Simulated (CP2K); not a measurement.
Two runs for the C K edge of trifluoromethylpyrazine. Run A: CP2K XAS_TDP, all-electron GAPW, PBEh(45%), aug-cc-pVDZ, TDA, no relativity. Run B differs in one setting.

First lines with a strength over 0.0015. A:

```csv
atom,energy (eV),states,"strength, one atom"
C2 (bonded to C and 3 F),288.70,1,0.0361
,290.05,1,0.0154
,290.24,1,0.0753
,291.63,1,0.0492
,291.88,1,0.0328
C5 (bonded to 2 C and N),281.89,1,0.0494
,283.80,1,0.0021
,286.82,1,0.0017
,287.49,1,0.0035
,287.69,1,0.0039
"C6 (bonded to C, N and H)",281.58,1,0.0556
,283.31,1,0.0015
,286.11,1,0.0131
,286.93,1,0.0052
,287.41,1,0.0025
"C8 (bonded to C, N and H)",281.48,1,0.0535
,283.37,1,0.0026
,285.70,1,0.0137
,286.88,1,0.0035
,287.34,1,0.0057
"C9 (bonded to C, N and H)",281.62,1,0.0524
,283.19,1,0.0029
,285.69,1,0.0136
,286.83,1,0.0039
,287.29,1,0.0067
```

B:

| atom | energy (eV) | states | strength, one atom |
| --- | --- | --- | --- |
| C2 (bonded to C and 3 F) | 295.46 | 1 | 0.0353 |
|  | 296.80 | 1 | 0.0150 |
|  | 296.99 | 1 | 0.0736 |
|  | 298.39 | 1 | 0.0481 |
|  | 298.63 | 1 | 0.0320 |
| C5 (bonded to 2 C and N) | 287.29 | 1 | 0.0485 |
|  | 289.19 | 1 | 0.0021 |
|  | 292.22 | 1 | 0.0017 |
|  | 292.88 | 1 | 0.0035 |
|  | 293.08 | 1 | 0.0038 |
| C6 (bonded to C, N and H) | 287.27 | 1 | 0.0545 |
|  | 291.80 | 1 | 0.0129 |
|  | 292.62 | 1 | 0.0051 |
|  | 293.10 | 1 | 0.0025 |
|  | 293.29 | 1 | 0.0037 |
| C8 (bonded to C, N and H) | 287.21 | 1 | 0.0524 |
|  | 289.10 | 1 | 0.0025 |
|  | 291.43 | 1 | 0.0135 |
|  | 292.62 | 1 | 0.0034 |
|  | 293.08 | 1 | 0.0056 |
| C9 (bonded to C, N and H) | 287.35 | 1 | 0.0514 |
|  | 288.91 | 1 | 0.0029 |
|  | 291.42 | 1 | 0.0134 |
|  | 292.56 | 1 | 0.0038 |
|  | 293.01 | 1 | 0.0066 |

Q: Which was it: GW2X switched on, scalar relativity switched on, the functional, the basis?

GW2X switched on. GW2X shifts an atom's lines together and keeps their spacings. Against PBEh(45%) in aug-cc-pVDZ, the leading lines move by +6.76 eV (C2, to 295.46), +5.40 eV (C5, to 287.29), +5.69 eV (C6, to 287.27), +5.73 eV (C8, to 287.21) and +5.73 eV (C9, to 287.35).

Wall times in the study that this comes from, which may hold more runs than are used here (CP2K, core-level spectrum, PBEh(45%), all-electron, C5H3F3N2, 13 atoms, basis aug-cc-pVDZ): 2 runs, 67 s to 2.3 min each, on 2 threads of Arm Neoverse V2, shared host.

[Banner, clock and machine lines of the logs are left out without a mark of their own.]

[Logs are printed without paths, hosts, clocks, repeated set-up lines and the standing remarks that a program may print on its own settings, such as how far it seeks lower states.]

[Hosts, paths, dates, database ids (printed as entryN), source tags and the programs' standing remarks are cut or masked in the printed files.]
